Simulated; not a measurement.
# Transmission past a defect: armchair graphene nanoribbon (N = 4, H edges), Fe placed on top of one C, part 3 of 4

Aim: how much does this defect scatter, and at which energies?

DFT PBE, plane waves, PAW; relaxation of a wire's period (the session's first sound run).

So far. Step 2 (The relaxed wire): The cell's length comes to 4.324 Å with spin left out. Step 3 (The perfect wire): At the computed energy nearest the Fermi level there are 0 channels a spin; the gap is 2.46 eV.

**4. Relaxation of the scattering region**

This step: DFT PBE, plane waves, PAW; relaxation of a junction in a wire, ends held.

System of this step: armchair graphene nanoribbon (N = 4, H edges), Fe placed on top of one C. The cell holds 85 atoms: 56 C, 28 H and 1 Fe. Cell: a = 12.543 Å, b = 7.000 Å, c = 30.267 Å, α = 90.0°, β = 90.0°, γ = 90.0°. Regions: held atoms, 48 atoms (32 C and 16 H); free atoms, 37 atoms (24 C, 12 H and 1 Fe). Vacuum lies along a and b. The structure's axis is c.

37 atoms at the defect are free to relax, while 48 stay where the perfect wire has them, so that the ends still repeat as a lead. The cutoff is set under the files' recommended one to save time.

Contents of input.yaml:

```yaml
crystal:
  lattice:
    - [12.543, 0.0, 0.0]
    - [0.0, 7.0, 0.0]
    - [0.0, 0.0, 30.2674503578]
  atoms:
    - { symbol: C, position: [0.354757899, 0.5, 0.001179639] }
    - { symbol: C, position: [0.548978844, 0.5, 0.999903585] }
    - { symbol: C, position: [0.354757899, 0.5, 0.046439409] }
    - { symbol: C, position: [0.548978844, 0.5, 0.047715462] }
    - { symbol: H, position: [0.721727161, 0.5, 0.055671514] }
    - { symbol: H, position: [0.278237966, 0.5, 0.063376105] }
    - { symbol: C, position: [0.450986283, 0.5, 0.071332157] }
    - { symbol: C, position: [0.645207228, 0.5, 0.07260821] }
    - { symbol: C, position: [0.450986283, 0.5, 0.119144034] }
    - { symbol: C, position: [0.645207228, 0.5, 0.11786798] }
    - { symbol: H, position: [0.278237966, 0.5, 0.127100085] }
    - { symbol: H, position: [0.721727161, 0.5, 0.134804677] }
    - { symbol: C, position: [0.354757899, 0.5, 0.144036781] }
    - { symbol: C, position: [0.548978844, 0.5, 0.142760728] }
    - { symbol: C, position: [0.354757899, 0.5, 0.189296552] }
    - { symbol: C, position: [0.548978844, 0.5, 0.190572605] }
    - { symbol: H, position: [0.721727161, 0.5, 0.198528656] }
    - { symbol: H, position: [0.278237966, 0.5, 0.206233248] }
    - { symbol: C, position: [0.450986283, 0.5, 0.214189299] }
    - { symbol: C, position: [0.645207228, 0.5, 0.215465353] }
    - { symbol: C, position: [0.450986283, 0.5, 0.262001177] }
    - { symbol: C, position: [0.645207228, 0.5, 0.260725123] }
    - { symbol: H, position: [0.278237966, 0.5, 0.269957228] }
    - { symbol: H, position: [0.721727161, 0.5, 0.27766182] }
    - { symbol: C, position: [0.354757899, 0.5, 0.286893924] }
    - { symbol: C, position: [0.548978844, 0.5, 0.285617871] }
    - { symbol: C, position: [0.354757899, 0.5, 0.332153695] }
    - { symbol: C, position: [0.548978844, 0.5, 0.333429748] }
    - { symbol: H, position: [0.721727161, 0.5, 0.341385799] }
    - { symbol: H, position: [0.278237966, 0.5, 0.349090391] }
    - { symbol: C, position: [0.450986283, 0.5, 0.357046442] }
    - { symbol: C, position: [0.645207228, 0.5, 0.358322496] }
    - { symbol: C, position: [0.450986283, 0.5, 0.40485832] }
    - { symbol: C, position: [0.645207228, 0.5, 0.403582266] }
    - { symbol: H, position: [0.278237966, 0.5, 0.412814371] }
    - { symbol: H, position: [0.721727161, 0.5, 0.420518963] }
    - { symbol: C, position: [0.354757899, 0.5, 0.429751067] }
    - { symbol: C, position: [0.548978844, 0.5, 0.428475014] }
    - { symbol: C, position: [0.354757899, 0.5, 0.475010838] }
    - { symbol: C, position: [0.548978844, 0.5, 0.476286891] }
    - { symbol: H, position: [0.721727161, 0.5, 0.484242942] }
    - { symbol: H, position: [0.278237966, 0.5, 0.491947534] }
    - { symbol: C, position: [0.450986283, 0.5, 0.499903585] }
    - { symbol: C, position: [0.645207228, 0.5, 0.501179639] }
    - { symbol: C, position: [0.450986283, 0.5, 0.547715462] }
    - { symbol: C, position: [0.645207228, 0.5, 0.546439409] }
    - { symbol: H, position: [0.278237966, 0.5, 0.555671514] }
    - { symbol: H, position: [0.721727161, 0.5, 0.563376105] }
    - { symbol: C, position: [0.354757899, 0.5, 0.57260821] }
    - { symbol: C, position: [0.548978844, 0.5, 0.571332157] }
    - { symbol: C, position: [0.354757899, 0.5, 0.61786798] }
    - { symbol: C, position: [0.548978844, 0.5, 0.619144034] }
    - { symbol: H, position: [0.721727161, 0.5, 0.627100085] }
    - { symbol: H, position: [0.278237966, 0.5, 0.634804677] }
    - { symbol: C, position: [0.450986283, 0.5, 0.642760728] }
    - { symbol: C, position: [0.645207228, 0.5, 0.644036781] }
    - { symbol: C, position: [0.450986283, 0.5, 0.690572605] }
    - { symbol: C, position: [0.645207228, 0.5, 0.689296552] }
    - { symbol: H, position: [0.278237966, 0.5, 0.698528656] }
    - { symbol: H, position: [0.721727161, 0.5, 0.706233248] }
    - { symbol: C, position: [0.354757899, 0.5, 0.715465353] }
    - { symbol: C, position: [0.548978844, 0.5, 0.714189299] }
    - { symbol: C, position: [0.354757899, 0.5, 0.760725123] }
    - { symbol: C, position: [0.548978844, 0.5, 0.762001177] }
    - { symbol: H, position: [0.721727161, 0.5, 0.769957228] }
    - { symbol: H, position: [0.278237966, 0.5, 0.77766182] }
    - { symbol: C, position: [0.450986283, 0.5, 0.785617871] }
    - { symbol: C, position: [0.645207228, 0.5, 0.786893924] }
    - { symbol: C, position: [0.450986283, 0.5, 0.833429748] }
    - { symbol: C, position: [0.645207228, 0.5, 0.832153695] }
    - { symbol: H, position: [0.278237966, 0.5, 0.841385799] }
    - { symbol: H, position: [0.721727161, 0.5, 0.849090391] }
    - { symbol: C, position: [0.354757899, 0.5, 0.858322496] }
    - { symbol: C, position: [0.548978844, 0.5, 0.857046442] }
    - { symbol: C, position: [0.354757899, 0.5, 0.903582266] }
    - { symbol: C, position: [0.548978844, 0.5, 0.90485832] }
    - { symbol: H, position: [0.721727161, 0.5, 0.912814371] }
    - { symbol: H, position: [0.278237966, 0.5, 0.920518963] }
    - { symbol: C, position: [0.450986283, 0.5, 0.928475014] }
    - { symbol: C, position: [0.645207228, 0.5, 0.929751067] }
    - { symbol: C, position: [0.450986283, 0.5, 0.976286891] }
    - { symbol: C, position: [0.645207228, 0.5, 0.975010838] }
    - { symbol: H, position: [0.278237966, 0.5, 0.984242942] }
    - { symbol: H, position: [0.721727161, 0.5, 0.991947534] }
    - { symbol: Fe, position: [0.354757899, 0.797142857, 0.429751067], spin: 3.0 }
magnetization:
  spin_polarized: true
kpoints:
  mp_grid: { grid: [1, 1, 1] }
scf:
  occupations: { method: fermi_dirac, width: 0.1 }
hamiltonian:
  xc: pbe
relax:
  constraints:
    - { sites: [0, 1, 2, 3, 4, 5, 6, 7, 8, 9, 10, 11, 12, 13, 14, 15, 16, 17, 18, 19, 20, 21, 22, 23, 60, 61, 62, 63, 64, 65, 66, 67, 68, 69, 70, 71, 72, 73, 74, 75, 76, 77, 78, 79, 80, 81, 82, 83] }
  f_tol: 0.07
  max_steps: 30
basis:
  ecutwfc: "340 eV"
```

Command:

```console
dft run input.yaml --threads 8 --pin off --max-ram 16384MiB --backend cpu --events-out ev --progress --plain --runs-dir out
```

Numbers of over 12 decimals in the logs are rounded to 6 here.

The program printed:

```text
[...]
Crystal: 85 atoms, lattice volume = 2657.512 Å³
Basis set: ecut = 340 eV, 37915 PW (Γ), exchange–correlation on 160×90×384 points (8 copies of the dense FFT grid, shifted against one another)
Bands: 221, of which v1, the nominal top of the filled ones, is band 134 counted from 1 (133 counted from 0)
Symmetry: 1 space group operations
[...]
k-points: 1
[...]
Starting moments: Σ|m| = 3 μB on 1 of 85 sites
[...]
SCF iter   1: F=—  HF=-19020.611065 eV  |F-HF|=—  |Δ(HF+E_count)|=         —  Δρ=3.78e-2 (↑3.38e-2 ↓3.78e-2)  dr2=1.64e2  dr2_m=2.85e0  M=3.896 μB ∫|m|=4.846 μB  β_m=1.00  ethr=3.10e-3  ⟨swp⟩=6.5  Hψ=2108  notcnv=0  defer=65
[...]
spin=Collinear: LDOS preconditioning applied to the charge; magnetization (m = ρ↑ − ρ↓) channel mixes plain (no charge-response kernel on spin).
SCF iter   2: F=—  HF=-18985.677719 eV  |F-HF|=—  |Δ(HF+E_count)|=    3.49e1  Δρ=2.28e-2 (↑2.28e-2 ↓2.19e-2)  dr2=6.69e1  dr2_m=7.93e-2  M=3.991 μB ∫|m|=5.090 μB  β_m=0.30  ethr=3.10e-3  ⟨swp⟩=3.0  Hψ=855  notcnv=0  defer=126
[...]
SCF iter  11: F=—  HF=-18969.403297 eV  |F-HF|=—  |Δ(HF+E_count)|=   6.43e-3  Δρ=2.63e-4 (↑1.74e-4 ↓2.63e-4)  dr2=2.66e-4  dr2_m=1.09e-3  M=4.001 μB ∫|m|=4.303 μB  β_m=0.30  ethr=2.25e-7  ⟨swp⟩=2.5  Hψ=659  notcnv=0  defer=123
[...]
spin-set hold released at iteration 11 (site moments contracting): the magnetisation degrees of freedom join the quasi-Newton model from the next iteration; the mixer history was flushed
SCF iter  12: F=—  HF=-18969.406789 eV  |F-HF|=—  |Δ(HF+E_count)|=   3.49e-3  Δρ=3.00e-4 (↑1.43e-4 ↓3.00e-4)  dr2=5.49e-4  dr2_m=1.14e-3  M=4.001 μB ∫|m|=4.301 μB  β_m=0.65  ethr=9.94e-8  ⟨swp⟩=2.5  Hψ=654  notcnv=0  defer=123
[...]
SCF iter  15: F=-18969.411591 eV  HF=-18969.411614 eV  |F-HF|=2.35e-5  |Δ(HF+E_count)|=   4.42e-5  Δρ=3.47e-5 (↑1.52e-5 ↓3.47e-5)  dr2=5.72e-5  dr2_m=8.13e-6  M=4.002 μB ∫|m|=4.303 μB  ethr=3.73e-8  ⟨swp⟩=2.0  Hψ=1240  notcnv=0
SCF 1 converged in 15 iterations: F = -18969.411591 eV  dr2 = 5.72e-5
[...]
relax step   1: F+E_penalty+E_count = -18969.41159068 eV  Δ(F+E_penalty+E_count) = +0.000e0 eV  max|allowed force component| = 1.410e0 eV/Å  Δτ_max = 0.0000 Å  (15 SCF iters, dr2 threshold 1.00e-4 eV, accepted)
[...]
Starting moments: Σ|m| = 3 μB on 1 of 85 sites; this step starts from the density that it was given
[...]
SCF iter   1: F=—  HF=-18969.446604 eV  |F-HF|=—  |Δ(HF+E_count)|=         —  Δρ=2.74e-3 (↑1.12e-3 ↓2.74e-3)  dr2=7.97e-2  dr2_m=4.83e-2  M=3.999 μB ∫|m|=4.321 μB  β_m=0.30  ethr=2.93e-5  ⟨swp⟩=3.0  Hψ=1704  notcnv=0  defer=122
[...]
spin=Collinear: Resta preconditioning applied to the charge; magnetization (m = ρ↑ − ρ↓) channel mixes plain (no charge-response kernel on spin).
SCF iter   2: F=—  HF=-18969.472937 eV  |F-HF|=—  |Δ(HF+E_count)|=   2.63e-2  Δρ=1.94e-3 (↑7.47e-4 ↓1.94e-3)  dr2=3.28e-2  dr2_m=2.47e-2  M=3.995 μB ∫|m|=4.306 μB  β_m=0.53  ethr=2.93e-5  ⟨swp⟩=2.0  Hψ=550  notcnv=0  defer=122
[...]
SCF iter  11: F=-18969.512403 eV  HF=-18969.512418 eV  |F-HF|=1.41e-5  |Δ(HF+E_count)|=   1.06e-5  Δρ=2.81e-5 (↑9.44e-6 ↓2.81e-5)  dr2=2.76e-5  dr2_m=4.76e-6  M=4.000 μB ∫|m|=4.325 μB  ethr=3.73e-8  ⟨swp⟩=2.0  Hψ=1254  notcnv=0
SCF 2 converged in 11 iterations: F = -18969.512403 eV  dr2 = 2.76e-5
relax step   2: F+E_penalty+E_count = -18969.51240347 eV  Δ(F+E_penalty+E_count) = -1.008e-1 eV  max|allowed force component| = 8.357e-1 eV/Å  Δτ_max = 0.1005 Å  (11 SCF iters, dr2 threshold 1.00e-4 eV, accepted)
SCF iter   1: F=—  HF=-18969.062389 eV  |F-HF|=—  |Δ(HF+E_count)|=         —  Δρ=6.36e-3 (↑1.84e-3 ↓6.36e-3)  dr2=2.39e-1  dr2_m=2.92e-1  M=3.988 μB ∫|m|=4.402 μB  β_m=0.30  ethr=7.05e-4  ⟨swp⟩=5.0  Hψ=1258  notcnv=0  defer=119
[...]
SCF iter  14: F=-18969.578845 eV  HF=-18969.578868 eV  |F-HF|=2.22e-5  |Δ(HF+E_count)|=   6.05e-5  Δρ=2.76e-5 (↑1.12e-5 ↓2.76e-5)  dr2=3.32e-5  dr2_m=3.98e-6  M=3.986 μB ∫|m|=4.369 μB  ethr=1.63e-8  ⟨swp⟩=2.0  Hψ=1314  notcnv=0
SCF 3 converged in 14 iterations: F = -18969.578845 eV  dr2 = 3.32e-5
[...]
relax step   3: F+E_penalty+E_count = -18969.57884536 eV  Δ(F+E_penalty+E_count) = -6.644e-2 eV  max|allowed force component| = 4.531e-1 eV/Å  Δτ_max = 0.1973 Å  (14 SCF iters, dr2 threshold 4.37e-5 eV, accepted)
[...]
relax step   4: F+E_penalty+E_count = -18969.62132530 eV  Δ(F+E_penalty+E_count) = -4.248e-2 eV  max|allowed force component| = 3.962e-1 eV/Å  Δτ_max = 0.1949 Å  (14 SCF iters, dr2 threshold 6.04e-5 eV, accepted)
[...]
relax step   5: F+E_penalty+E_count = -18969.65091501 eV  Δ(F+E_penalty+E_count) = -2.959e-2 eV  max|allowed force component| = 1.790e-1 eV/Å  Δτ_max = 0.2000 Å  (15 SCF iters, dr2 threshold 4.62e-5 eV, accepted)
[...]
relax step   6: F+E_penalty+E_count = -18969.65453110 eV  Δ(F+E_penalty+E_count) = -3.616e-3 eV  max|allowed force component| = 6.999e-2 eV/Å  Δτ_max = 0.1412 Å  (15 SCF iters, dr2 threshold 6.54e-6 eV, accepted)
[...]
SCF iter   5: F=-18969.654532 eV  HF=-18969.654532 eV  |F-HF|=1.92e-9  |Δ(HF+E_count)|=   1.44e-7  Δρ=1.35e-6 (↑3.45e-7 ↓1.35e-6)  dr2=2.62e-8  dr2_m=1.39e-8  M=3.929 μB ∫|m|=4.338 μB  ethr=1.13e-11  ⟨swp⟩=2.0  Hψ=1276  notcnv=0
SCF 7 converged in 5 iterations: F = -18969.654532 eV  dr2 = 2.62e-8
relax step   7: F+E_penalty+E_count = -18969.65453249 eV  Δ(F+E_penalty+E_count) = -1.389e-6 eV  max|allowed force component| = 6.992e-2 eV/Å  Δτ_max = 0.0000 Å  (5 SCF iters, accepted)
SCF converged after 5 iterations
Magnetization: 3.9292 μB (135.9646 up, 132.0354 down)
Absolute magnetization: 4.3385 μB (∫|ρ↑−ρ↓|, with the PAW one-centre terms)
[...]
Per-site moments (μB) at R_I (Å): [(-5.967551436019979e-6, 0.448846), (2.348945893558192e-6, 0.586519), (7.856858805057079e-6, 0.448846), (3.652043085178098e-5, 0.586519), (2.611490294093802e-7, 0.448846), (-4.431163346661448e-7, 0.448846), (-2.7509487768093104e-5, 0.586519), (-8.165607418875696e-6, 0.448846), (9.273108349520712e-5, 0.586519), (1.4017628623876372e-5, 0.448846), (1.7877464903361168e-6, 0.448846), (-6. [...]
Free energy (F): -18969.654532 eV
[...]
Internal energy: -18969.605812 eV  (E = F + TS)
E sigma→0 (E₀):  -18969.630172 eV
Entropy (-TS):   -0.048720 eV (-0.573 meV/atom)
Fermi energy:    -1.102572 eV
[...]
atom  10  C     -0.02410041     0.00006302     0.01254982
  atom  11  H     -0.04143043     0.00002039    -0.02333466
  atom  12  H      0.04141365     0.00000487     0.02355132
  atom  13  C      0.02437336    -0.00021599    -0.01022210
  atom  14  C     -0.00678517     0.00057441    -0.00064121
  atom  15  C      0.02125739    -0.00033654     0.01083680
  atom  16  C      0.00025458     0.00017561    -0.00064344
  atom  17  H      0.04121498    -0.00033557    -0.02388219
  atom  18  H     -0.04111278     0.00040214     0.02314232
  atom  19  C      0.00383237    -0.00810414     0.00657393
  atom  20  C     -0.02451885    -0.00236601    -0.02036666
  atom  21  C      0.02828813     0.00255830    -0.03241680
  atom  22  C     -0.01770134     0.00048660    -0.00224361
  atom  23  H     -0.05491658     0.01664023    -0.04519673
  atom  24  H      0.03953599     0.00135281     0.02691450
  atom  25  C     -0.00705352    -0.00559857    -0.00585777
  atom  26  C      0.00384808    -0.00551143    -0.00987734
  atom  27  C     -0.01215118    -0.01410979    -0.00514732
  atom  28  C     -0.01652256    -0.00337352     0.00595127
  atom  29  H     -0.00398033    -0.00118492     0.00096043
  atom  30  H      0.01679859     0.00208565     0.00063351
  atom  31  C      0.00398129     0.03297188     0.00570968
  atom  32  C      0.00772634    -0.00796583    -0.00895737
  atom  33  C      0.03749089    -0.06991898     0.00987605
  atom  34  C     -0.01059983     0.00918923     0.00829585
  atom  35  H      0.01716846     0.03182339     0.04698066
  atom  36  H     -0.00484489     0.00581382     0.00034306
  atom  37  C     -0.02708591     0.06129000    -0.03099285
  atom  38  C     -0.02933316     0.02393782     0.01674962
  atom  39  C     -0.03392243    -0.00259350     0.00717839
  atom  40  C     -0.00268768    -0.00140859    -0.00677850
[...]
atom  74  C     -0.00649858    -0.00032942    -0.00054489
  atom  75  C      0.02467538     0.00002802     0.01201664
  atom  76  C     -0.00716716    -0.00009267     0.00100238
  atom  77  H      0.04147998     0.00001198    -0.02358280
  atom  78  H     -0.04143733    -0.00004258     0.02361318
  atom  79  C      0.00744636     0.00007863    -0.00075041
  atom  80  C     -0.02460591    -0.00001064    -0.01242079
  atom  81  C      0.00721571    -0.00002075     0.00088490
  atom  82  C     -0.02468039    -0.00000670     0.01235966
  atom  83  H     -0.04146884    -0.00000042    -0.02357198
  atom  84  H      0.04144271     0.00000275     0.02361372
  atom  85  Fe     0.01710551    -0.02685736    -0.02180337
  max |Σ_I F_I| component: 1.08e-4 eV/Å
--- Relaxed structure (7 steps of the walk, 7 accepted, 0 SCFs on fresh bases) ---
  F+E_penalty+E_count = -18969.65453249 eV   max|allowed force component| = 6.992e-2 eV/Å
  atoms:
    - { symbol: C, position: [0.354758, 0.500000, 0.00117964] }
    - { symbol: C, position: [0.548979, 0.500000, 0.999903585] }
    - { symbol: C, position: [0.354758, 0.500000, 0.046439409] }
    - { symbol: C, position: [0.548979, 0.500000, 0.047715462] }
    - { symbol: H, position: [0.721727, 0.500000, 0.055671514] }
    - { symbol: H, position: [0.278238, 0.500000, 0.063376105] }
    - { symbol: C, position: [0.450986, 0.500000, 0.071332157] }
    - { symbol: C, position: [0.645207228, 0.500000, 0.072608] }
    - { symbol: C, position: [0.450986, 0.500000, 0.119144034] }
    - { symbol: C, position: [0.645207228, 0.500000, 0.11786798] }
    - { symbol: H, position: [0.278238, 0.500000, 0.127100085] }
    - { symbol: H, position: [0.721727, 0.500000, 0.134804677] }
    - { symbol: C, position: [0.354758, 0.500000, 0.144036781] }
    - { symbol: C, position: [0.548979, 0.500000, 0.142760728] }
    - { symbol: C, position: [0.354758, 0.500000, 0.189296552] }
    - { symbol: C, position: [0.548979, 0.500000, 0.190573] }
    - { symbol: H, position: [0.721727, 0.500000, 0.198529] }
    - { symbol: H, position: [0.278238, 0.500000, 0.206233248] }
    - { symbol: C, position: [0.450986, 0.500000, 0.214189299] }
    - { symbol: C, position: [0.645207228, 0.500000, 0.215465353] }
    - { symbol: C, position: [0.450986, 0.500000, 0.262001177] }
    - { symbol: C, position: [0.645207228, 0.500000, 0.260725123] }
    - { symbol: H, position: [0.278238, 0.500000, 0.269957] }
    - { symbol: H, position: [0.721727, 0.500000, 0.27766182] }
    - { symbol: C, position: [0.354742, 0.500724, 0.286859] }
    - { symbol: C, position: [0.548991, 0.500144, 0.285587] }
    - { symbol: C, position: [0.354561, 0.502519, 0.332094] }
    - { symbol: C, position: [0.549139, 0.500505, 0.333382] }
    - { symbol: H, position: [0.721839, 0.499208, 0.341525] }
    - { symbol: H, position: [0.277800, 0.504833, 0.348955] }
    - { symbol: C, position: [0.450858, 0.501598, 0.356930] }
    - { symbol: C, position: [0.645010, 0.500398, 0.358313] }
    - { symbol: C, position: [0.450452, 0.503758, 0.404566] }
    - { symbol: C, position: [0.644365, 0.502110, 0.403698] }
    - { symbol: H, position: [0.277480, 0.469796, 0.412192] }
    - { symbol: H, position: [0.720793, 0.501724, 0.420793] }
    - { symbol: C, position: [0.352000, 0.504599, 0.429017] }
    - { symbol: C, position: [0.548149, 0.504555, 0.428347] }
    - { symbol: C, position: [0.352063, 0.509215, 0.475812] }
    - { symbol: C, position: [0.548062, 0.505051, 0.476503] }
    - { symbol: H, position: [0.720674, 0.498925, 0.484066] }
    - { symbol: H, position: [0.277121, 0.480643, 0.492880] }
    - { symbol: C, position: [0.450431, 0.506682, 0.500298] }
    - { symbol: C, position: [0.644254, 0.501077, 0.501154] }
    - { symbol: C, position: [0.450671, 0.505410, 0.547969] }
    - { symbol: C, position: [0.644855, 0.499353, 0.546543] }
    - { symbol: H, position: [0.277586, 0.513975, 0.556068] }
    - { symbol: H, position: [0.721635, 0.495771, 0.563338] }
    - { symbol: C, position: [0.354405, 0.508770, 0.572872] }
    - { symbol: C, position: [0.548983, 0.501995, 0.571472] }
    - { symbol: C, position: [0.354562, 0.504877, 0.618097] }
    - { symbol: C, position: [0.549031, 0.501175, 0.619269] }
    - { symbol: H, position: [0.721901, 0.499091, 0.627086] }
    - { symbol: H, position: [0.278022, 0.504720, 0.635114] }
    - { symbol: C, position: [0.451033, 0.501986, 0.642856] }
    - { symbol: C, position: [0.645345, 0.499625, 0.644092] }
    - { symbol: C, position: [0.451018, 0.500546, 0.690609] }
    - { symbol: C, position: [0.645329, 0.499453, 0.689370] }
    - { symbol: H, position: [0.278138, 0.500025, 0.698510] }
    - { symbol: H, position: [0.721900, 0.498838, 0.706361] }
[...]
- { symbol: H, position: [0.721727, 0.500000, 0.769957228] }
    - { symbol: H, position: [0.278238, 0.500000, 0.77766182] }
    - { symbol: C, position: [0.450986, 0.500000, 0.785617871] }
    - { symbol: C, position: [0.645207228, 0.500000, 0.786893924] }
    - { symbol: C, position: [0.450986, 0.500000, 0.833430] }
    - { symbol: C, position: [0.645207228, 0.500000, 0.832154] }
    - { symbol: H, position: [0.278238, 0.500000, 0.841386] }
    - { symbol: H, position: [0.721727, 0.500000, 0.849090391] }
    - { symbol: C, position: [0.354758, 0.500000, 0.858322] }
    - { symbol: C, position: [0.548979, 0.500000, 0.857046442] }
    - { symbol: C, position: [0.354758, 0.500000, 0.903582266] }
    - { symbol: C, position: [0.548979, 0.500000, 0.90485832] }
    - { symbol: H, position: [0.721727, 0.500000, 0.912814371] }
    - { symbol: H, position: [0.278238, 0.500000, 0.920518963] }
    - { symbol: C, position: [0.450986, 0.500000, 0.928475014] }
    - { symbol: C, position: [0.645207228, 0.500000, 0.929751067] }
    - { symbol: C, position: [0.450986, 0.500000, 0.976286891] }
    - { symbol: C, position: [0.645207228, 0.500000, 0.975011] }
    - { symbol: H, position: [0.278238, 0.500000, 0.984242942] }
    - { symbol: H, position: [0.721727, 0.500000, 0.991947534] }
    - { symbol: Fe, position: [0.336472, 0.792814, 0.451885] }
```

Wall time 78 s (8 threads of Arm Neoverse V2, shared host); peak memory 2.7 GiB; 9.8 min of CPU time.

Step by step:

```tsv
step	energy less that of the first step (eV)	largest force component (eV/Å)
1	0.0000	1.4104
2	-0.1008	0.8357
3	-0.1673	0.4531
4	-0.2097	0.3962
5	-0.2393	0.1790
6	-0.2429	0.0700
7	-0.2429	0.0699
```

The atoms that moved most (Å):

```tsv
atom	dx	dy	dz	length
Fe85	-0.229	-0.030	0.670	0.709
H35	-0.010	-0.211	-0.019	0.212
H42	-0.014	-0.136	0.028	0.139
H47	-0.008	0.098	0.012	0.099
C39	-0.034	0.065	0.024	0.077
C49	-0.004	0.061	0.008	0.062
C37	-0.035	0.032	-0.022	0.052
C43	-0.007	0.047	0.012	0.049
```

This step gave:

* energy at zero smearing: -18969.6302 eV
* total moment: 3.929 μB
* absolute moment: 4.339 μB

Site moment by element, in μB:

```tsv
element	atoms	mean	spread (r.m.s.)	least	largest
C	56	0.00	0.00	-0.01	0.01
H	28	0.00	0.00	0.00	0.00
Fe	1	2.88	0.00	2.88	2.88
```

The atoms farthest from the mean of their element:

```tsv
atom	x, y, z (Å)	site moment (μB)
C39	4.42, 3.56, 14.40	-0.01
C43	5.65, 3.55, 15.14	0.01
C33	5.65, 3.53, 12.25	0.01
C37	4.42, 3.53, 12.99	-0.01
C40	6.87, 3.54, 14.42	-0.01
C38	6.88, 3.53, 12.96	0.00
C45	5.65, 3.54, 16.59	0.00
C31	5.66, 3.51, 10.80	0.00
```

The largest force component on a free atom ends at 0.070 eV/Å, under the limit of 0.07. Fe ends nearest to C at 2.12 Å and C at 2.14 Å; its sphere holds +2.88 μB.

(Part 3 of 4 ends here.)

[Logs are printed without paths, hosts, clocks, repeated set-up lines and the standing remarks that a program may print on its own settings, such as how far it seeks lower states.]

[Hosts, paths, dates, database ids (printed as entryN), source tags and the programs' standing remarks are cut or masked in the printed files.]
